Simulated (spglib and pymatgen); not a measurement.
GdAl2 in Fd-3m

Space group Fd-3m, origin choice 1 (No. 227); a = 7.884 Å, b = 7.884 Å, c = 7.884 Å, α = 90.00°, β = 90.00°, γ = 90.00°

```tsv
atom	site	symmetry	x	y	z
Gd	8b	-43m	0.5000	0.5000	0.5000
Al	16c	.-3m	0.1250	0.1250	0.1250
```

The cell is strained by +3 % along [100]; perpendicular directions and fractional coordinates are kept.

Q: What space group results, and how do the sites split?

A: Tetragonal, point group 4/mmm (order 16, from 48), Pearson symbol tI12. Geometry alone; nothing is said of energy. Sites in one of the equivalent settings:

Space group I4₁/amd, origin choice 1 (No. 141); a = 5.575 Å, b = 5.575 Å, c = 8.121 Å, α = 90.00°, β = 90.00°, γ = 90.00°

| atom | site | symmetry | x | y | z |
|---|---|---|---|---|---|
| Gd | 4b | -4m2 | 0.0000 | 0.0000 | 0.5000 |
| Al | 8c | .2/m. | 0.0000 | 0.2500 | 0.1250 |

Coordinates from mp-19923 of the Materials Project (computed, not measured). Worked out with spglib and pymatgen to 0.01 Å.
